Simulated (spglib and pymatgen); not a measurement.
## GdCo$_{4}$B structure problem

A powder of GdCo$_{4}$B is hexagonal.

Simulated powder pattern, Cu Kα, λ = 1.54184 Å (kinematic, ideal powder, no thermal factors, no anomalous dispersion; the 18 strongest lines at most, above 1 %, up to 2θ = 90°):

| 2θ (°) | I/Imax (%) |
|---|---|
| 20.32 | 14 |
| 33.50 | 89 |
| 35.57 | 33 |
| 38.06 | 9.4 |
| 39.98 | 8.4 |
| 41.31 | 76 |
| 43.51 | 6.4 |
| 44.81 | 100 |
| 54.23 | 14 |
| 62.57 | 29 |
| 66.55 | 13 |
| 70.35 | 25 |
| 70.39 | 18 |
| 75.31 | 21 |
| 84.15 | 6.4 |
| 84.98 | 13 |
| 88.59 | 6.3 |
| 89.73 | 7.8 |

### Question
Assign Miller indices and find the cell.

### Answer
Centring P, a = b = 5.0475 Å, c = 6.7656 Å, α = β = 90.00°, γ = 120.00°. Lines: 20.32° (1 0 -1 0), 33.50° (1 0 -1 2), 35.57° (1 1 -2 0), 38.06° (1 1 -2 1), 39.98° (0003), 41.31° (2 0 -2 0), 43.51° (2 0 -2 1), 44.81° (1 1 -2 2), 54.23° (0004), 62.57° (2 1 -3 2), 66.55° (1 1 -2 4), 70.35° (3 0 -3 2), 70.39° (2 0 -2 4), 75.31° (2 2 -4 0), 84.15° (2 0 -2 5), 84.98° (3 1 -4 2), 88.59° (3 0 -3 4), 89.73° (4 0 -4 0). The structure behind the pattern has space group P6/mmm (No. 191); the lines alone need not fix it.

The structure is the DFT-relaxed one (GGA, GGA+U or r2SCAN) of Materials Project entry mp-13268. Analysis: spglib and pymatgen, 0.01 Å.
